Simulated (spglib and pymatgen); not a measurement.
Space group Cmcm (No. 63); a = 3.068 Å, b = 10.643 Å, c = 8.300 Å, α = β = γ = 90.00°

| atom | site | symmetry | x | y | z |
|---|---|---|---|---|---|
| Ti | 8f | m.. | 0.0000 | 0.6256 | 0.0423 |
| Ti | 4c | m2m | 0.0000 | 0.0391 | 0.7500 |
| Zn | 4c | m2m | 0.0000 | 0.2544 | 0.2500 |
| N | 4a | 2/m.. | 0.0000 | 0.0000 | 0.0000 |

**Question.** List all atoms of the conventional cell.

**Answer.** 20 atoms, in fractional coordinates:

```json
[
 {"atom": "Ti", "x": "0.0000", "y": "0.3744", "z": "0.5423"},
 {"atom": "Ti", "x": "0.0000", "y": "0.3744", "z": "0.9577"},
 {"atom": "Ti", "x": "0.0000", "y": "0.6256", "z": "0.0423"},
 {"atom": "Ti", "x": "0.0000", "y": "0.6256", "z": "0.4577"},
 {"atom": "Ti", "x": "0.5000", "y": "0.1256", "z": "0.0423"},
 {"atom": "Ti", "x": "0.5000", "y": "0.1256", "z": "0.4577"},
 {"atom": "Ti", "x": "0.5000", "y": "0.8744", "z": "0.5423"},
 {"atom": "Ti", "x": "0.5000", "y": "0.8744", "z": "0.9577"},
 {"atom": "Ti", "x": "0.0000", "y": "0.0391", "z": "0.7500"},
 {"atom": "Ti", "x": "0.0000", "y": "0.9609", "z": "0.2500"},
 {"atom": "Ti", "x": "0.5000", "y": "0.4609", "z": "0.2500"},
 {"atom": "Ti", "x": "0.5000", "y": "0.5391", "z": "0.7500"},
 {"atom": "Zn", "x": "0.0000", "y": "0.2544", "z": "0.2500"},
 {"atom": "Zn", "x": "0.0000", "y": "0.7456", "z": "0.7500"},
 {"atom": "Zn", "x": "0.5000", "y": "0.2456", "z": "0.7500"},
 {"atom": "Zn", "x": "0.5000", "y": "0.7544", "z": "0.2500"},
 {"atom": "N", "x": "0.0000", "y": "0.0000", "z": "0.0000"},
 {"atom": "N", "x": "0.0000", "y": "0.0000", "z": "0.5000"},
 {"atom": "N", "x": "0.5000", "y": "0.5000", "z": "0.0000"},
 {"atom": "N", "x": "0.5000", "y": "0.5000", "z": "0.5000"}
]
```

Coordinates from mp-1014257 of the Materials Project (computed, not measured). Analysis: spglib and pymatgen, 0.01 Å.
